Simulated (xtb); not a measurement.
xtb input:

```bash
xtb mol.xyz --gfn 2 --sp --chrg 1 --uhf 0
```
mol.xyz:
```
5

Ta    -0.00000000    -0.00000000    -0.00000000
H      1.27936822    -0.30604241     1.19259733
H     -1.27341539     1.04026016     0.67007868
H     -0.63657611    -1.59682240    -0.44459249
H      0.63062328     0.86260465    -1.41808353
```

Q: Which total energy does the run end on?

A: -3.38252 Eh (GFN2-xTB).

This state (charge 1, singlet) is run at the relaxed geometry of the species with charge 0 and multiplicity 2.
